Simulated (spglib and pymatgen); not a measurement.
Space group Pnma (No. 62); a = 7.0200 Å, b = 14.2745 Å, c = 7.5384 Å, α = β = γ = 90.00°

```tsv
atom	site	symmetry	x	y	z
Mg	4c	.m.	0.1637	0.2500	0.5167
Lu	8d	1	0.3339	0.1258	0.1764
Lu	8d	1	0.0075	0.5930	0.1815
Ge	4c	.m.	0.0283	0.2500	0.0935
Ge	8d	1	0.1766	0.0361	0.4652
Ge	4c	.m.	0.2082	0.7500	0.3605
```

Task: Decompose the zone-centre vibrations into irreducible representations and say which are IR or Raman active.

Result: Point group mmm, 36 atoms in the primitive cell, 108 modes. Γ = 15Ag + 12B1g + 15B2g + 12B3g + 12Au + 15B1u + 12B2u + 15B3u. Acoustic: B1u + B2u + B3u. IR active: 14B1u + 11B2u + 14B3u. Raman active: 15Ag + 12B1g + 15B2g + 12B3g. Silent: 12Au. (Labels as in phonopy's character tables, standard setting.)

Structure: Materials Project mp-1210685, relaxed with DFT. By spglib and pymatgen, symprec 0.01 Å.
